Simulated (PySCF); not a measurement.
C2H3BO3, SMILES O=C1COB1O. Atoms are numbered in the order given.

```xyz
9

O     -1.3133     1.6150     0.0000
C     -0.4240     0.8037     0.0000
C      1.1218     0.9379     0.0000
O      1.2767    -0.5157     0.0000
B     -0.0731    -0.7878     0.0000
O     -0.6313    -2.0121     0.0000
H      1.5599     1.3900     0.9047
H      1.5599     1.3900    -0.9047
H     -1.5987    -1.9891     0.0000
```
Charge 0, spin multiplicity 1.

The structure is a stationary point at TPSSh-D3(BJ)/def2-SVP. The structure was generated by enumeration, and PubChem lists no compound with its InChIKey, so it may never have been made. Other conformers were not sampled.

These are PySCF with M06-2X/def2-TZVP values and carry that method's errors.

The molecule is in vacuum.

```
Quantity                                                                                                        Result
---------------------------------------------------------------------------------------------  -----------------------
total energy                                                                                        -328.60296 hartree
point group                                                                                                         Cs
highest occupied level                                                                                        -8.74 eV
lowest empty level                                                                                            -0.99 eV
orbital gap                                                                                                    7.75 eV
dipole moment                                                                                                   0.30 D
quadrupole, principal values (traceless, Buckingham form, about the centre of nuclear charge)  -16.60, 3.82, 12.78 D·Å
mean static polarisability                                                                        42.7 bohr³ (6.32 Å³)
polarisability, principal values                                                                30.9, 46.7, 50.4 bohr³
```
